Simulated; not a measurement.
Mean-square displacements in Al, cell Al32, held well above this temperature first [in the run: mean temperature 1130 K (target 1170 K); density 2.38 g/cm³, volume +14 % from the start crystal's; mean pressure 0.5 GPa against a target of 0; one k-point, which a denser mesh shifts by -0.1 GPa in pressure and 0.12 eV/Å in forces], at 1130 K. The numbers are results of PBEsol (plane waves, PAW), not measurements.

```tsv
t (ps)	MSD Al (Å²)
0.024	0.054
0.034	0.101
0.052	0.198
0.076	0.325
0.112	0.468
0.166	0.654
0.244	0.896
0.358	1.22
0.526	1.72
0.772	2.51
1.136	3.73
1.668	5.36
2.450	7.66
3.600	10.9
```

Task: Which species diffuse, and with what coefficients (D = slope/6 at long times)?

Result: All species diffuse (liquid). D(Al) = 4.8 × 10⁻⁵ cm²/s (± 5 % between four groups of atoms) (1 Å²/ps = 10⁻⁴ cm²/s; fit over 20 to 60 % of the run; no finite-size correction, which would raise a liquid's D by some tens of per cent).
